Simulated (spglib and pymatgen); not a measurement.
**Y$_{2}$CdCu$_{2}$: one structure**

Y2CdCu2: tetragonal, a = 7.4717 Å, b = 7.4717 Å, c = 3.7694 Å, α = 90.00°, β = 90.00°, γ = 90.00°.

Q: Give the spacings of the planes (131) and (2 -1 1) and the angle between them.

A: d(131) = 2.002 Å, d(2 -1 1) = 2.500 Å, angle between normals 74.8°; both lie in the zone [4 1 -7].

Q: Compute d for (2 1 -2) and (2 0 -1) and their interplanar angle.

A: d(2 1 -2) = 1.642 Å, d(2 0 -1) = 2.653 Å, angle between normals 22.3°; both lie in the zone [-1 -2 -2].

Q: Give the spacings of the planes (-2 2 3) and (-1 2 1) and the angle between them.

A: d(-2 2 3) = 1.135 Å, d(-1 2 1) = 2.500 Å, angle between normals 25.3°; both lie in the zone [-4 -1 -2].

Structure: Materials Project mp-1205864, relaxed with DFT. By spglib and pymatgen, symprec 0.01 Å.
